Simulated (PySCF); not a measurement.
Gas-phase reaction: 5 SiHF2 → 2 SiH2F + SiH + 2 SiF4

Method: PySCF energies plus ideal-gas RRHO corrections (1 bar). † marks an energy on the PBE0/def2-TZVP geometry and frequencies. MP2 freezes the core. Open shells (unrestricted): SiHF2 (multiplicity 2), SiH2F (multiplicity 2), SiH (multiplicity 2); the rest are closed-shell singlets. Spin-orbit splitting is ignored; it lowers the true energy and changes the entropy of SiH. SiHF2, SiH2F: computed as isolated molecules; such fragments, hydroxides, amides, oligomers or adducts are transient or little studied in the gas. MP2 isn't extrapolated to the basis-set limit.

BLYP/def2-TZVP† gives ΔH°(298 K) = -202 kJ.

Question: What do PBE0/def2-SVP†, ωB97M-V/def2-TZVP†, MP2/def2-TZVPP† give?

Answer: PBE0/def2-SVP†: -232 kJ; ωB97M-V/def2-TZVP†: -272 kJ; MP2/def2-TZVPP†: -256 kJ. For scale, ΔH°(298 K) is -202 kJ at this level, -272 kJ at ωB97M-V/def2-TZVP†, and runs from -291 to -166 kJ over the 20 levels computed.
